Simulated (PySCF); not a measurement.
Gas-phase reaction: N2 + 6 CH3 ⇌ 2 NH3 + 2 C3H6 (cyclic)

Computed with PySCF (xtb for GFN2) and rigid-rotor harmonic-oscillator thermochemistry at 1 bar. The comparison is the NASA 1993 polynomial table, which mixes measured and estimated data. † marks an energy on the PBE0/def2-TZVP geometry and frequencies; other levels use their own. Open shells (unrestricted): CH3 (multiplicity 2); the rest are closed-shell singlets. GFN2 has no spin-polarisation term.

GFN2-xTB gives ΔH°(298 K) = -1500.4 kJ.

Task: What does r2SCAN/def2-TZVP† give, and where does the table lie?

Result: r2SCAN/def2-TZVP†: -773.0 kJ. Table: -866.7 kJ.
